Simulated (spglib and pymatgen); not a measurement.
Total pair distribution g(r) of the ideal crystal, all pairs weighted alike, broadened by a Gaussian of σ = 0.08 Å:

```
r (Å)  g(r)
-----  ----
2.1    0.00
2.2    0.10
2.3    1.08
2.4    2.54
2.5    1.37
2.6    0.17
2.7    0.01
2.8    0.15
2.9    1.28
3.0    2.98
3.1    2.42
3.2    0.95
3.3    0.59
3.4    1.26
3.5    1.41
3.6    1.24
3.7    1.16
3.8    1.17
3.9    1.17
4.0    1.38
4.1    1.11
4.2    0.83
4.3    0.82
4.4    0.76
4.5    0.84
4.6    0.68
4.7    0.65
4.8    0.51
4.9    0.52
5.0    0.57
5.1    0.75
5.2    1.26
5.3    1.44
5.4    1.09
5.5    1.12
5.6    1.13
5.7    0.98
5.8    1.38
5.9    1.42
6.0    1.08
```

To which candidate does the pair distribution belong?
(A) Pr2Se2O, P2₁/c (No. 14), a = 8.9198 Å, b = 7.3878 Å, c = 7.3959 Å, α = γ = 90.00°, β = 99.82°
(B) Pr3Se3N, Pnma (No. 62), a = 12.9275 Å, b = 4.1689 Å, c = 13.6252 Å, α = β = γ = 90.00°
(C) SrSeO3, Pnma (No. 62), a = 12.5197 Å, b = 5.4764 Å, c = 4.4702 Å, α = β = γ = 90.00°
(D) Pr4Se3N2, C2/c (No. 15), a = 13.2599 Å, b = 10.2952 Å, c = 6.5291 Å, α = γ = 90.00°, β = 90.22°

A, Pr2Se2O, P2₁/c (No. 14), a = 8.9198 Å, b = 7.3878 Å, c = 7.3959 Å, α = γ = 90.00°, β = 99.82°

Other candidates: SrSeO3, DFT-relaxed, Materials Project mp-555098; Pr3Se3N, DFT-relaxed, Materials Project mp-1209746; Pr4Se3N2, DFT-relaxed, Materials Project mp-31303.

Coordinates from mp-10925 of the Materials Project (computed, not measured). Worked out with spglib and pymatgen to 0.01 Å.
